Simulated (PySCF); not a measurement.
Gas-phase reaction: 6 Cl2 + C6H6 → 6 CHCl2

Computed with PySCF and rigid-rotor harmonic-oscillator thermochemistry at 1 bar. † marks an energy on the PBE0/def2-TZVP geometry and frequencies; other levels use their own. MP2 freezes the core. 6-31G* has spherical d functions here. Open shells (unrestricted): CHCl2 (multiplicity 2); the rest are closed-shell singlets. CHCl2: computed as isolated molecules; such fragments, hydroxides, amides, oligomers or adducts are transient or little studied in the gas. MP2 isn't extrapolated to the basis-set limit.

MP2/def2-TZVPP† gives ΔH°(298 K) = 443 kJ.

**Question.** What do M06-2X/def2-TZVP†, HF/6-31G*, MP2/def2-SVP† give?

**Answer.** M06-2X/def2-TZVP†: 437 kJ; HF/6-31G*: 49 kJ; MP2/def2-SVP†: 379 kJ. For scale, ΔH°(298 K) is 443 kJ at this level, 432 kJ at ωB97M-V/def2-TZVP†, and runs from 49 to 817 kJ over the 18 levels computed.
